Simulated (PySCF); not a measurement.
C4H5BO2, SMILES C=CB1OC=CO1. Geometry optimised at PBE-D3(BJ)/def2-SVP. This is a generated structure with no PubChem entry under its InChIKey; it may be hypothetical. The values are those of a single conformer.

Computed equilibrium geometry at PBE-D3(BJ)/def2-SVP (PySCF confirms it by a frequency run) as a Z-matrix, and its point group (one conformer of several):
point group Cs.
```
B
O 1 1.3971
C 2 1.3774 1 105.69
C 3 1.3551 2 109.61 1 0.00
O 4 1.3764 3 109.68 2 0.00
H 3 1.0954 4 131.98 5 180.00
H 4 1.0955 3 131.93 6 0.00
C 1 1.5434 2 125.00 3 180.00
C 8 1.3515 1 123.35 2 180.00
H 9 1.1030 8 122.38 1 180.00
H 9 1.1034 10 116.45 8 180.00
H 8 1.1047 9 118.56 10 0.00
```
